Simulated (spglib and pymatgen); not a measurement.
Simulated powder pattern, Fe Kα, λ = 1.93735 Å (kinematic, ideal powder, no thermal factors, no anomalous dispersion; the 14 strongest lines at most, above 1 %, up to 2θ = 90°):

```tsv
2θ (°)	I/Imax (%)
54.76	100
63.55	16
64.45	31
```

**Question.** To which candidate does the pattern belong?
A) GaCu3, I4/mmm (No. 139), a = b = 3.6334 Å, c = 7.3580 Å, α = β = γ = 90.00°
B) CuI, Cmcm (No. 63), a = 7.4663 Å, b = 7.4222 Å, c = 4.3070 Å, α = β = γ = 90.00°
C) Nb5Ga4, P6₃/mcm (No. 193), a = b = 7.9753 Å, c = 5.4565 Å, α = β = 90.00°, γ = 120.00°
D) Zr5Ga4, P6₃/mcm (No. 193), a = b = 8.3759 Å, c = 5.7552 Å, α = β = 90.00°, γ = 120.00°

**Answer.** A, GaCu3, I4/mmm (No. 139), a = b = 3.6334 Å, c = 7.3580 Å, α = β = γ = 90.00°

Other candidates: CuI, DFT-relaxed, Materials Project mp-1007922; Zr5Ga4, DFT-relaxed, Materials Project mp-1188336; Nb5Ga4, DFT-relaxed, Materials Project mp-18032.

Structure: Materials Project mp-1184001, relaxed with DFT. Worked out with spglib and pymatgen to 0.01 Å.
